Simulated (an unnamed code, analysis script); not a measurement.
# MnAs: how near to magnetism, part 2 of 2

Is MnAs magnetic, nearly magnetic or plainly paramagnetic? E(M) and M(B) tell.

unnamed code; PBE, PAW set soft_2.

So far. Step 3 (The same state on a denser mesh): The run ends ferromagnetic on the main sites, with smaller opposed moments on others, with a net moment of 6.25 μB a cell, against 6.27 μB on the first mesh. Step 4 (The non-magnetic reference): The free collinear run lies 1587 meV below it.

The database entry behind the starting cell differs from later determinations by our own check (0.1 to 0.3 % short, probably kX units), so it need not match the best structure at ambient conditions.

### Step 6. Total moment fixed at 0.903 μB

Level of this step: unnamed-code DFT, collinear, total moment fixed by two Fermi levels; PBE, PAW default (unnamed code).

Two Fermi levels, one a spin, hold the total moment exactly, which reaches states that a free run would leave.

input.yaml

```yaml
crystal:
  lattice:
    - [3.71, 0.0, 0.0]
    - [-1.855, 3.212954248, 0.0]
    - [0.0, 0.0, 5.691]
  atoms:
    - { symbol: Mn, position: [0.0, 0.0, 0.0], spin: 0.4515 }
    - { symbol: Mn, position: [0.0, 0.0, 0.5], spin: 0.4515 }
    - { symbol: As, position: [0.3333333333, 0.6666666667, 0.25] }
    - { symbol: As, position: [0.6666666667, 0.3333333333, 0.75] }
magnetization:
  spin_polarized: true
  initial_magnetization: 0.903
  spin_locking: { lock_magnetization: hard }
kpoints:
  mp_grid: { grid: [12, 12, 7] }
hamiltonian:
  xc: pbe
scf:
  occupations: { method: fermi_dirac, width: 0.05 }
  max_iter: 120
  convergence: { dr2_threshold: 1.0e-08 }
basis:
  ecutwfc: 420.0
```

Started as:

```sh
$ dft run input.yaml --threads 1 --pin off --max-ram 2560MiB --backend cpu --events-out ev --progress --plain --runs-dir out
```

Numbers of over 12 decimals in the logs are rounded to 6 here.

Output:

```text
[...]
Crystal: 4 atoms, lattice volume = 67.837 Å³
Basis set: ecut = 420 eV, 1339 PW (Γ)
Bands: 37, of which v1, the nominal top of the filled ones, is band 30 counted from 1 (29 counted from 0)
Symmetry: 24 space group operations
[...]
k-points: 76 of 1008
[...]
Starting moments: Σ|m| = 0.903 μB on 2 of 4 sites
[...]
SCF iter  19: F=-17509.308532 eV  HF=-17509.308532 eV  |F-HF|=3.86e-10  |Δ(HF+E_count)|=   1.03e-8  Δρ=1.86e-6 (↑1.86e-6 ↓1.29e-6)  dr2=1.77e-9  dr2_m=1.19e-9  M=0.903 μB ∫|m|=1.282 μB  ethr=4.03e-12  ⟨swp⟩=1.0  Hψ=21255  notcnv=0
SCF 1 converged in 19 iterations: F = -17509.308532 eV  dr2 = 1.77e-9
[...]
Symmetry: 12 space group operations
k-points: 112 of 1008
[...]
SCF iter   9: F=-17510.616033 eV  HF=-17510.616033 eV  |F-HF|=7.20e-10  |Δ(HF+E_count)|=    0.00e0  Δρ=6.75e-7 (↑6.75e-7 ↓4.32e-7)  dr2=6.46e-10  dr2_m=1.72e-11  M=0.903 μB ∫|m|=6.417 μB  ethr=1.07e-12  ⟨swp⟩=1.0  Hψ=24341  notcnv=0
SCF 2 converged in 9 iterations: F = -17510.616033 eV  dr2 = 6.46e-10
[...]
SCF iter   2: F=-17510.616033 eV  HF=-17510.616033 eV  |F-HF|=1.20e-9  |Δ(HF+E_count)|=  5.82e-11  Δρ=5.37e-7 (↑4.27e-7 ↓5.37e-7)  dr2=1.28e-9  dr2_m=7.02e-12  M=0.903 μB ∫|m|=6.417 μB  ethr=1.07e-12  ⟨swp⟩=2.5  Hψ=16961  notcnv=0
SCF 3 converged in 2 iterations: F = -17510.616033 eV  dr2 = 1.28e-9
Symmetry: 4 space group operations
k-points: 277 of 1008
[...]
SCF iter   1: F=—  HF=-17509.308532 eV  |F-HF|=—  |Δ(HF+E_count)|=         —  Δρ=1.86e-6 (↑1.86e-6 ↓1.29e-6)  dr2=1.78e-9  dr2_m=1.19e-9  M=0.903 μB ∫|m|=1.282 μB  ethr=1.67e-11  ⟨swp⟩=2.1  Hψ=182008  notcnv=0
eigensolver tolerance schedule: the retry pair's looser diagonalisation over-reported the residual by 278.88 of it (diagonalisation noise at 0.16 of the residual, at the tolerance the schedule requests for it); recorded, not acted on — ethr = c·dr2/N_el stays at c = 1.0e-1
[...]
SCF iter   2: F=—  HF=-17509.308532 eV  |F-HF|=—  |Δ(HF+E_count)|=   1.16e-8  Δρ=5.58e-6 (↑5.35e-6 ↓5.58e-6)  dr2=8.34e-8  dr2_m=7.76e-10  M=0.903 μB ∫|m|=1.282 μB  β_m=0.30  ethr=2.97e-12  ⟨swp⟩=1.0  Hψ=82767  notcnv=0
SCF iter   3: F=-17509.308532 eV  HF=-17509.308532 eV  |F-HF|=1.91e-9  |Δ(HF+E_count)|=   8.49e-9  Δρ=1.95e-6 (↑1.95e-6 ↓1.64e-6)  dr2=2.60e-9  dr2_m=9.54e-10  M=0.903 μB ∫|m|=1.282 μB  ethr=2.97e-12  ⟨swp⟩=1.0  Hψ=60874  notcnv=0
SCF 4 converged in 3 iterations: F = -17509.308532 eV  dr2 = 2.60e-9
SCF converged after 2 iterations
Stability checked in part: among states of this total moment the SCF's own minimisation did not find this state unstable. No probe was made; neither looks for a lower state of another moment (fixed_total_moment; see scf.lower_state_search)
Magnetization: 0.9030 μB (30.4515 up, 29.5485 down)
Absolute magnetization: 6.4212 μB (∫|ρ↑−ρ↓|, with the PAW one-centre terms)
[...]
Per-site moments (μB) at R_I (Å): [(-2.562243, 1.060715), (3.286372, 1.060715), (0.027570, 1.060715), (0.027570, 1.060715)]
Free energy (F): -17510.616033 eV
[...]
Internal energy: -17510.586861 eV  (E = F + TS)
E sigma→0 (E₀):  -17510.601447 eV
Entropy (-TS):   -0.029171 eV (-7.293 meV/atom)
Fermi energy:    13.146596 (↑ 13.258882, ↓ 13.034311) eV
[...]
--- Band table (eV; the first three rows and the last of 224) ---
  k-point 0 ↑: bands = [... 26 lower, 12.1233, 12.1233, 13.6542, 13.6542, 13.7733, 13.7733, 14.5724, 14.6453, ... 3 higher]
  k-point 1 ↑: bands = [... 26 lower, 11.9035, 11.9035, 13.5733, 13.5733, 14.0045, 14.1060, 14.1060, 14.5483, ... 3 higher]
  k-point 2 ↑: bands = [... 26 lower, 11.5004, 11.5004, 12.9628, 13.5122, 13.5122, 14.2538, 14.6723, 14.6723, ... 3 higher]
  k-point 111 ↓: bands = [... 26 lower, 11.2325, 11.5067, 11.5067, 13.2460, 13.2460, 13.8839, 14.4549, 14.4549, ... 3 higher]
```

The job ended after 11 min (1 thread of Arm Neoverse N1, shared host; peak memory 1.7 GiB).

The energy is -1405 meV from the state without spin, and the largest site carries 3.29 μB, while atom no. 1 (Mn) stands against the total with -2.6 μB.

### Step 7. Total moment fixed at 1.805 μB

input.yaml, the sections that differ from step 6:

```yaml
crystal:
  lattice:
    - [3.71, 0.0, 0.0]
    - [-1.855, 3.212954248, 0.0]
    - [0.0, 0.0, 5.691]
  atoms:
    - { symbol: Mn, position: [0.0, 0.0, 0.0], spin: 0.9025 }
    - { symbol: Mn, position: [0.0, 0.0, 0.5], spin: 0.9025 }
    - { symbol: As, position: [0.3333333333, 0.6666666667, 0.25] }
    - { symbol: As, position: [0.6666666667, 0.3333333333, 0.75] }
magnetization:
  spin_polarized: true
  initial_magnetization: 1.805
  spin_locking: { lock_magnetization: hard }
# kpoints, hamiltonian, scf, basis: as in step 6
```

Output:

```text
[...]
Crystal: 4 atoms, lattice volume = 67.837 Å³
Basis set: ecut = 420 eV, 1339 PW (Γ)
Bands: 38, of which v1, the nominal top of the filled ones, is band 30 counted from 1 (29 counted from 0)
Symmetry: 24 space group operations
[...]
k-points: 76 of 1008
[...]
Starting moments: Σ|m| = 1.805 μB on 2 of 4 sites
[...]
k-point 0 ↑: bands = [... 26 lower, 11.9628, 11.9628, 13.3395, 13.3395, 13.7537, 13.7537, 14.3757, 14.6344, ... 4 higher]
  k-point 1 ↑: bands = [... 26 lower, 11.7583, 11.7583, 13.2898, 13.2898, 13.9405, 14.0433, 14.0433, 14.4073, ... 4 higher]
  k-point 2 ↑: bands = [... 26 lower, 11.3743, 11.3743, 12.9181, 13.2298, 13.2298, 14.0941, 14.6003, 14.6003, ... 4 higher]
  k-point 111 ↓: bands = [... 26 lower, 11.4790, 11.8291, 11.8291, 13.4170, 13.4170, 13.8221, 14.4351, 14.4351, ... 4 higher]
[key lines of the parts left out:]
SCF converged after 2 iterations
Magnetization: 1.8050 μB (30.9025 up, 29.0975 down)
Free energy (F): -17510.457496 eV
Fermi energy:    13.241602 (↑ 13.493855, ↓ 12.989348) eV
```

The job ended after 9.7 min (1 thread; peak memory 1.6 GiB).

The energy is -1247 meV from the state without spin, and the largest site carries 3.45 μB, while atom no. 1 (Mn) stands against the total with -1.9 μB.

### Step 8. Total moment fixed at 4.513 μB

input.yaml, the sections that differ from step 7:

```yaml
crystal:
  lattice:
    - [3.71, 0.0, 0.0]
    - [-1.855, 3.212954248, 0.0]
    - [0.0, 0.0, 5.691]
  atoms:
    - { symbol: Mn, position: [0.0, 0.0, 0.0], spin: 2.2565 }
    - { symbol: Mn, position: [0.0, 0.0, 0.5], spin: 2.2565 }
    - { symbol: As, position: [0.3333333333, 0.6666666667, 0.25] }
    - { symbol: As, position: [0.6666666667, 0.3333333333, 0.75] }
magnetization:
  spin_polarized: true
  initial_magnetization: 4.513
  spin_locking: { lock_magnetization: hard }
# kpoints, hamiltonian, scf, basis: as in step 7
```

Output:

```text
[...]
Crystal: 4 atoms, lattice volume = 67.837 Å³
Basis set: ecut = 420 eV, 1339 PW (Γ)
Bands: 39, of which v1, the nominal top of the filled ones, is band 30 counted from 1 (29 counted from 0)
Symmetry: 24 space group operations
[...]
k-points: 76 of 1008
[...]
Starting moments: Σ|m| = 4.513 μB on 2 of 4 sites
[...]
Absolute magnetization: 5.5306 μB (∫|ρ↑−ρ↓|, with the PAW one-centre terms)
[...]
Per-site moments (μB) at R_I (Å): [(2.404013, 1.060715), (2.404013, 1.060715), (-0.156838, 1.060715), (-0.156838, 1.060715)]
Free energy (F): -17510.473638 eV
[...]
Internal energy: -17510.441315 eV  (E = F + TS)
E sigma→0 (E₀):  -17510.457477 eV
Entropy (-TS):   -0.032323 eV (-8.081 meV/atom)
Fermi energy:    13.135936 (↑ 12.819602, ↓ 13.452270) eV
[...]
[key lines of the parts left out:]
SCF converged after 15 iterations
Magnetization: 4.5130 μB (32.2565 up, 27.7435 down)
```

Wall time 56 s (1 thread); peak memory 0.54 GiB.

The energy is -1263 meV from the state without spin, and the largest site carries 2.40 μB, while atom no. 3 (As) stands against the total with -0.16 μB.

### Step 9. Total moment fixed at 8.123 μB

input.yaml, the sections that differ from step 8:

```yaml
crystal:
  lattice:
    - [3.71, 0.0, 0.0]
    - [-1.855, 3.212954248, 0.0]
    - [0.0, 0.0, 5.691]
  atoms:
    - { symbol: Mn, position: [0.0, 0.0, 0.0], spin: 4.0615 }
    - { symbol: Mn, position: [0.0, 0.0, 0.5], spin: 4.0615 }
    - { symbol: As, position: [0.3333333333, 0.6666666667, 0.25] }
    - { symbol: As, position: [0.6666666667, 0.3333333333, 0.75] }
magnetization:
  spin_polarized: true
  initial_magnetization: 8.123
  spin_locking: { lock_magnetization: hard }
# kpoints, hamiltonian, scf, basis: as in step 8
```

Output:

```text
[...]
Crystal: 4 atoms, lattice volume = 67.837 Å³
Basis set: ecut = 420 eV, 1339 PW (Γ)
Bands: 41, of which v1, the nominal top of the filled ones, is band 30 counted from 1 (29 counted from 0)
Symmetry: 24 space group operations
[...]
k-points: 76 of 1008
[...]
Starting moments: Σ|m| = 8.123 μB on 2 of 4 sites
[...]
Absolute magnetization: 8.1445 μB (∫|ρ↑−ρ↓|, with the PAW one-centre terms)
[...]
Per-site moments (μB) at R_I (Å): [(3.715086, 1.060715), (3.715086, 1.060715), (0.022621, 1.060715), (0.022621, 1.060715)]
Free energy (F): -17510.145064 eV
[...]
Internal energy: -17510.132268 eV  (E = F + TS)
E sigma→0 (E₀):  -17510.138666 eV
Entropy (-TS):   -0.012796 eV (-3.199 meV/atom)
Fermi energy:    13.181231 (↑ 14.038725, ↓ 12.323737) eV
[...]
[key lines of the parts left out:]
SCF converged after 12 iterations
Magnetization: 8.1230 μB (34.0615 up, 25.9385 down)
```

Elapsed: 46 s, on 1 thread; peak memory 0.54 GiB.

The energy is -934 meV from the state without spin, and the largest site carries 3.72 μB.

5 more runs differ from these in the same keys alone and are tabled below.

### Step 10. No field, tight threshold

A field gives a second route to the same curve. A thousand tesla shift each spin by 58 meV, and the threshold is tightened so that small induced moments are resolved.

input.yaml

```yaml
crystal:
  lattice:
    - [3.71, 0.0, 0.0]
    - [-1.855, 3.212954248, 0.0]
    - [0.0, 0.0, 5.691]
  atoms:
    - { symbol: Mn, position: [0.0, 0.0, 0.0], spin: 3.14 }
    - { symbol: Mn, position: [0.0, 0.0, 0.5], spin: 3.14 }
    - { symbol: As, position: [0.3333333333, 0.6666666667, 0.25] }
    - { symbol: As, position: [0.6666666667, 0.3333333333, 0.75] }
magnetization:
  spin_polarized: true
kpoints:
  mp_grid: { grid: [12, 12, 7] }
hamiltonian:
  xc: pbe
scf:
  occupations: { method: fermi_dirac, width: 0.05 }
  max_iter: 120
  convergence: { dr2_threshold: 1.0e-10 }
basis:
  ecutwfc: 420.0
```

Output:

```text
[...]
Crystal: 4 atoms, lattice volume = 67.837 Å³
Basis set: ecut = 420 eV, 1339 PW (Γ)
Bands: 40, of which v1, the nominal top of the filled ones, is band 30 counted from 1 (29 counted from 0)
Symmetry: 24 space group operations
[...]
k-points: 76 of 1008
[...]
Starting moments: Σ|m| = 6.28 μB on 2 of 4 sites
[...]
SCF iter  16: F=-17510.798202 eV  HF=-17510.798202 eV  |F-HF|=1.46e-11  |Δ(HF+E_count)|=    0.00e0  Δρ=8.03e-8 (↑5.53e-8 ↓8.03e-8)  dr2=1.36e-11  dr2_m=1.42e-13  M=6.249 μB ∫|m|=7.016 μB  ethr=1.00e-12  ⟨swp⟩=1.8  Hψ=12924  notcnv=0
SCF 1 converged in 16 iterations: F = -17510.798202 eV  dr2 = 1.36e-11
[...]
SCF converged after 16 iterations
Magnetization: 6.2488 μB (33.1244 up, 26.8756 down)
Absolute magnetization: 7.0136 μB (∫|ρ↑−ρ↓|, with the PAW one-centre terms)
[...]
Per-site moments (μB) at R_I (Å): [(3.143928, 1.060715), (3.143928, 1.060715), (-0.125481, 1.060715), (-0.125481, 1.060715)]
Free energy (F): -17510.798202 eV
[...]
Internal energy: -17510.776870 eV  (E = F + TS)
E sigma→0 (E₀):  -17510.787536 eV
Entropy (-TS):   -0.021332 eV (-5.333 meV/atom)
Fermi energy:    13.301132 eV
[...]
```

Wall time 59 s (1 thread); peak memory 0.56 GiB.

The net moment is 6.25 μB a cell.

### Step 11. Field of 1500 T

input.yaml, as its differences from that of step 10:

```diff
@@ -12,2 +12,3 @@
   spin_polarized: true
+  magnetic_field: 1500.0
 kpoints:
```

Output:

```text
[...]
Crystal: 4 atoms, lattice volume = 67.837 Å³
Basis set: ecut = 420 eV, 1339 PW (Γ)
Bands: 40, of which v1, the nominal top of the filled ones, is band 30 counted from 1 (29 counted from 0)
Symmetry: 24 space group operations
[...]
k-points: 76 of 1008
[...]
Starting moments: Σ|m| = 6.28 μB on 2 of 4 sites
[...]
Absolute magnetization: 7.1939 μB (∫|ρ↑−ρ↓|, with the PAW one-centre terms)
[...]
Per-site moments (μB) at R_I (Å): [(3.244162, 1.060715), (3.244162, 1.060715), (-0.110811, 1.060715), (-0.110811, 1.060715)]
Free energy (F): -17511.353567 eV
[...]
Internal energy: -17511.335114 eV  (E = F + TS)
E sigma→0 (E₀):  -17511.344341 eV
Entropy (-TS):   -0.018453 eV (-4.613 meV/atom)
Fermi energy:    13.305570 eV
[...]
[key lines of the parts left out:]
SCF converged after 14 iterations
Magnetization: 6.5291 μB (33.2646 up, 26.7354 down)
```

Wall time 43 s (1 thread); peak memory 0.53 GiB.

The net moment is 6.53 μB a cell.

The other 2 runs of this kind were made alike; their results stand in the table below.

### Step 12. Analysis

Table of energy less the state without spin by total moment:

| total moment (μB/cell) | energy less the state without spin (meV/cell) |
| --- | --- |
| 0.00 | 0 |
| 0.90 | -1405 |
| 1.80 | -1247 |
| 2.71 | -953 |
| 3.61 | -958 |
| 4.51 | -1263 |
| 5.42 | -1499 |
| 6.32 | -1587 |
| 7.22 | -1440 |
| 8.12 | -934 |

The field that holds a moment is half the difference of the two Fermi levels over μB.

Table of field that holds the moment by total moment:

| total moment (μB/cell) | field that holds the moment (T) |
| --- | --- |
| 0.90 | 1940 |
| 1.80 | 4358 |
| 2.71 | 6767 |
| 3.61 | -6017 |
| 4.51 | -5465 |
| 5.42 | -3361 |
| 6.32 | 331 |
| 7.22 | 5469 |
| 8.12 | 14814 |

Site moments:

| total (μB) | Mn no. 1 (μB) | Mn no. 2 (μB) | As no. 3 (μB) | As no. 4 (μB) |
| --- | --- | --- | --- | --- |
| 0.903 | -2.562 | 3.286 | 0.0276 | 0.0276 |
| 1.805 | -1.902 | 3.447 | 0.0272 | 0.0272 |
| 2.708 | 3.466 | -0.994 | 0.0045 | 0.0045 |
| 3.61 | 1.964 | 1.964 | -0.1469 | -0.1469 |
| 4.513 | 2.404 | 2.404 | -0.1568 | -0.1568 |
| 5.416 | 2.815 | 2.815 | -0.1538 | -0.1538 |
| 6.318 | 3.169 | 3.169 | -0.122 | -0.122 |
| 7.221 | 3.468 | 3.468 | -0.0628 | -0.0628 |
| 8.123 | 3.715 | 3.715 | 0.0226 | 0.0226 |

Table of total moment by field:

| field (T) | total moment (μB/cell) |
| --- | --- |
| 0 | 6.25 |
| 300 | 6.31 |
| 600 | 6.37 |
| 1500 | 6.53 |

The curve does not join the state without spin smoothly (the slope dE/dM at the first moment does not lead to it, since local moments or a jump lie between), so that state is only the zero of energy, and no Stoner or Landau analysis is made.

### Step 13. Outcome

| Property | Result |
| --- | --- |
| state of the free run | ferromagnetic |
| net moment of the free run | 6.25 μB |
| energy of the free run from the state without spin | -1587 meV a cell |
| lowest of the fixed moments tried | M = 6.318 μB, -1587 meV |
| dM/dB between 0 and 300 T | 0.209 μB a cell per 1000 T |

**Reading.** At this level the system is magnetic: the free run keeps 3.14 μB on the largest site. No other order was typed. Among the fixed moments, E(M) falls 1587 meV below the state without spin and is lowest near 6.318 μB on this grid. The field acts on spins alone. The 13 fixed-moment and field runs took 40 min of wall time, added up. Computed site moments are spin alone, inside a sphere; measured ones hold the orbital part and are lowered by fluctuations. Where the measured value is a saturation moment an atom, the cell's net moment is the closer match: 3.12 μB a magnetic atom. Energies are free energies at a smearing of 0.05 eV, and with partly filled levels differences shift, at times strongly, as the smearing goes to zero.

Computed beside measured:

| quantity | measured | PBE, PAW set soft_2 |
| --- | --- | --- |
| moment (Mn) (μB) | 3.4 | 3.14 (-7.5 %) |

Measured values from arxiv:2408.07781 (2024).

Verdict: The moment is off by -7.5 %. No cell relaxation is part of this session.

[Logs and program files are shortened in this print: banners, set-up blocks, solver, clock and traceback lines can be left out without a mark of their own.]

[Logs are printed without paths, hosts, clocks, repeated set-up lines and the standing remarks that a program may print on its own settings, such as how far it seeks lower states.]

[Hosts, paths, dates, database ids (printed as entryN), source tags and the programs' standing remarks are cut or masked in the printed files.]
